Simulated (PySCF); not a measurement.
These are M06-2X/def2-TZVP // B3LYP-D3(BJ)/def2-TZVP run with PySCF values and carry that method's errors. Isolated molecules, 0 K electronic values unless said otherwise. One relaxed conformer stands for a flexible species; it need not be the lowest. Excitations are Tamm–Dancoff values on a coarser integration grid. The basis has no diffuse functions, so Rydberg states are missing or too high.

Reference species (SMILES): `N#CCC=O` (neutral, multiplicity 1).

```yaml
HOMO: -9.98 eV
S1–T1 gap (TDA): 0.50 eV
```

Changed species: `N#CC=O` (X = cyano; the reference has X = cyanomethyl).

**Question.** Give the shifts of the HOMO and S1–T1 gap (TDA).

**Answer.** the HOMO falls by 0.99 eV, to -10.97 eV; the S1–T1 gap (TDA) rises by 0.04 eV, to 0.54 eV.
